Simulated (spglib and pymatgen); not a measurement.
# BaYbSn$_{3}$ structure problem

Space group Cmce (No. 64); a = 16.040 Å, b = 9.499 Å, c = 17.430 Å, α = β = γ = 90.00°

```json
[
 {"atom": "Ba", "site": "8d", "symmetry": "2..", "x": "0.2157", "y": "0.0000", "z": "0.0000"},
 {"atom": "Ba", "site": "8f", "symmetry": "m..", "x": "0.0000", "y": "0.1751", "z": "0.4139"},
 {"atom": "Yb", "site": "16g", "symmetry": "1", "x": "0.1343", "y": "0.0120", "z": "0.2275"},
 {"atom": "Sn", "site": "16g", "symmetry": "1", "x": "0.1184", "y": "0.3160", "z": "0.0930"},
 {"atom": "Sn", "site": "16g", "symmetry": "1", "x": "0.2771", "y": "0.2352", "z": "0.1644"},
 {"atom": "Sn", "site": "8f", "symmetry": "m..", "x": "0.0000", "y": "0.2817", "z": "0.2203"},
 {"atom": "Sn", "site": "8f", "symmetry": "m..", "x": "0.0000", "y": "0.0649", "z": "0.0864"}
]
```

Q: List the strongest reflections for Cu Kα1 radiation (λ = 1.54056 Å).

A: Simulated powder pattern, Cu Kα1, λ = 1.54056 Å (kinematic, ideal powder, no thermal factors, no anomalous dispersion; the 30 strongest lines at most, above 1 %, up to 2θ = 90°):

| 2θ (°) | I/Imax (%) | hkl |
|---|---|---|
| 10.14 | 32 | (002) |
| 14.85 | 13 | (112) |
| 24.41 | 11 | (402) |
| 26.65 | 17 | (223) |
| 27.76 | 51 | (024) |
| 27.80 | 9.8 | (115) |
| 28.01 | 30 | (314) |
| 29.12 | 19 | (420) |
| 29.18 | 35 | (131) |
| 29.81 | 9.1 | (511) |
| 29.95 | 30 | (224) |
| 30.75 | 8.6 | (006) |
| 30.91 | 100 | (422) |
| 31.14 | 27 | (512) |
| 32.04 | 30 | (315) |
| 32.76 | 40 | (206) |
| 33.02 | 39 | (423) |
| 35.80 | 13 | (424) |
| 37.85 | 16 | (040) |
| 38.23 | 11 | (406) |
| 38.95 | 14 | (334) |
| 39.29 | 9.8 | (042) |
| 41.35 | 8.2 | (532) |
| 45.19 | 18 | (800) |
| 46.11 | 8.9 | (606) |
| 46.71 | 15 | (137) |
| 54.89 | 9.8 | (446) |
| 55.65 | 10 | (806) |
| 59.72 | 9.6 | (931)+(261) |
| 62.34 | 15 | (737) |

Structure: Materials Project mp-571479, relaxed with DFT. (spglib and pymatgen; tolerance 0.01 Å.)
